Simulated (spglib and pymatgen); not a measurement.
KGdF4 in Pnma

Space group Pnma (No. 62); a = 6.134 Å, b = 3.643 Å, c = 15.381 Å, α = β = γ = 90.00°

| atom | site | symmetry | x | y | z |
|---|---|---|---|---|---|
| K | 4c | .m. | 0.2241 | 0.2500 | 0.7982 |
| Gd | 4c | .m. | 0.2511 | 0.2500 | 0.0599 |
| F | 4c | .m. | 0.1059 | 0.2500 | 0.6330 |
| F | 4c | .m. | 0.1356 | 0.2500 | 0.4632 |
| F | 4c | .m. | 0.0043 | 0.2500 | 0.9422 |
| F | 4c | .m. | 0.0908 | 0.2500 | 0.1912 |

Do the factor-group analysis of the Γ-point phonons.

Point group mmm, 24 atoms in the primitive cell, 72 modes. Γ = 12Ag + 6B1g + 12B2g + 6B3g + 6Au + 12B1u + 6B2u + 12B3u. Acoustic: B1u + B2u + B3u. IR active: 11B1u + 5B2u + 11B3u. Raman active: 12Ag + 6B1g + 12B2g + 6B3g. Silent: 6Au. (Labels as in phonopy's character tables, standard setting.)

The structure is the DFT-relaxed one (GGA, GGA+U or r2SCAN) of Materials Project entry mp-1211415. By spglib and pymatgen, symprec 0.01 Å.
